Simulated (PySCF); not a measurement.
Gas-phase reaction: 2 SbF5 = 2 Sb + 5 F2

Energies from PySCF, thermal terms from the rigid-rotor harmonic-oscillator model, ideal gas at 1 bar. † marks an energy on the PBE0/def2-TZVP geometry and frequencies. CCSD(T) freezes the core. Open shells (unrestricted): Sb (multiplicity 4); the rest are closed-shell singlets. B3LYP is the form with VWN-RPA correlation. Sb: scalar-relativistic def2 core potential, no spin-orbit coupling. CCSD(T) isn't extrapolated to the basis-set limit; its ΔH°(298 K) is 2649.7 kJ in def2-SVP and 2944.5 kJ in def2-TZVPP. The harmonic model lacks anharmonicity and excited electronic states, which grow with temperature; levels with a mode under 35 cm⁻¹ are left out. Soft modes under 120 cm⁻¹ make the harmonic entropy rough for SbF5.

ΔH° and ΔS° at 298 K: B3LYP/def2-TZVP† 2942 kJ, 678 J/K; CCSD(T)/def2-TZVPP† 2944 kJ, 678 J/K; HF/def2-TZVP† 2898 kJ, 678 J/K.

Q: With the heat capacities included, give log10 K (1 bar) at 800, 1200, 1400, 1800, 2500 K from B3LYP/def2-TZVP†, CCSD(T)/def2-TZVPP†, HF/def2-TZVP†.

A: 
| T (K) | B3LYP/def2-TZVP† | CCSD(T)/def2-TZVPP† | HF/def2-TZVP† |
|---|---|---|---|
| 800 | -157.2 | -157.3 | -154.3 |
| 1200 | -93.6 | -93.7 | -91.7 |
| 1400 | -75.5 | -75.6 | -73.9 |
| 1800 | -51.5 | -51.6 | -50.2 |
| 2500 | -28.1 | -28.2 | -27.2 |
